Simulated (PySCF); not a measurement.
Gas-phase reaction: 3 GaHCl₂ ⇌ GaH₂Cl + HCl + 2 GaCl₂

Method: PySCF energies plus ideal-gas RRHO corrections (1 bar). † marks an energy on the PBE0/def2-TZVP geometry and frequencies; other levels use their own. CCSD(T) freezes the core. 6-31G* has spherical d functions here. Open shells (unrestricted): GaCl₂ (multiplicity 2); the rest are closed-shell singlets. B3LYP is the form with VWN-RPA correlation. Ga: all electrons, no relativistic terms. GaHCl₂, GaH₂Cl, GaCl₂: computed as isolated molecules; such fragments, hydroxides, amides, oligomers or adducts are transient or little studied in the gas. CCSD(T) isn't extrapolated to the basis-set limit.

| level | ΔH°(298 K), kJ |
|---|---|
| B3LYP/6-31G* | 287 |
| B3LYP/def2-TZVP† | ? |
| CCSD(T)/def2-TZVPP† | ? |
| HF/def2-TZVP† | 271 |
| PBE0/def2-TZVP | 310 |
| ωB97X-V/def2-TZVP† | ? |

Problem. What belongs in the gaps?

Solution. 
- B3LYP/def2-TZVP†, ΔH°(298 K), kJ: 291
- CCSD(T)/def2-TZVPP†, ΔH°(298 K), kJ: 333
- ωB97X-V/def2-TZVP†, ΔH°(298 K), kJ: 343
